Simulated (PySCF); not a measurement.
C$_{2}$H$_{3}$O$_{2}$, charge +1, singlet, at a GFN2-xTB geometry. Base run: PBE0/6-31+G* (PySCF).

Here is a job for PySCF.
```python
from pyscf import gto, scf, dft, solvent

mol = gto.M(
    atom='''
C    -0.043964    0.695440    0.009354
C    -0.064642   -0.829959   -0.027875
O     0.954924    1.406161    0.093627
H    -1.021525    1.204071   -0.043873
O    -1.094605   -1.417277   -0.093928
H     0.929720   -1.308035    0.012321
H     1.860891    0.999999    0.145081
''',
    basis='6-31+g*',
    charge=1,
    spin=0,
    verbose=4,
)

mf = dft.RKS(mol)
mf.xc = 'pbe0'
mf.kernel()
```

The base run was repeated with changes; each row names its change, and settings that it needs were set with it.

```csv
change,ΔE vs base (kJ/mol),HOMO-LUMO gap (eV)
base,0.00,4.06
model = IEF-PCM; solvent = chloroform,?,?
model = SS(V)PE; solvent = n-hexane,-142.2,4.22
model = IEF-PCM; solvent = tetrahydrofuran,-279.9,4.40
model = IEF-PCM; solvent = n-hexane; vdw_scale = 1.0,?,?
model = IEF-PCM; solvent = methanol,-317.4,4.47
model = IEF-PCM; solvent = n-hexane; r_probe = 0.5,-113.8,4.15
model = IEF-PCM; solvent = n-hexane; lebedev_order = 11,-144.7,4.21
model = IEF-PCM; solvent = n-hexane,-146.2,4.22
model = IEF-PCM; solvent = n-hexane; vdw_scale = 1.1,?,?
model = IEF-PCM; solvent = n-hexane; vdw_scale = 1.4,-125.4,4.17
model = COSMO; solvent = n-hexane,-118.9,4.20
```

What belongs in the gaps?


- model = IEF-PCM; solvent = chloroform, ΔE vs base (kJ/mol): -252.7
- model = IEF-PCM; solvent = chloroform, HOMO-LUMO gap (eV): 4.36
- model = IEF-PCM; solvent = n-hexane; vdw_scale = 1.0, ΔE vs base (kJ/mol): -178.7
- model = IEF-PCM; solvent = n-hexane; vdw_scale = 1.0, HOMO-LUMO gap (eV): 4.30
- model = IEF-PCM; solvent = n-hexane; vdw_scale = 1.1, ΔE vs base (kJ/mol): -160.2
- model = IEF-PCM; solvent = n-hexane; vdw_scale = 1.1, HOMO-LUMO gap (eV): 4.25

The base is the gas phase, so ΔE is the electrostatic part of solvation at a fixed geometry, without cavity and dispersion terms.
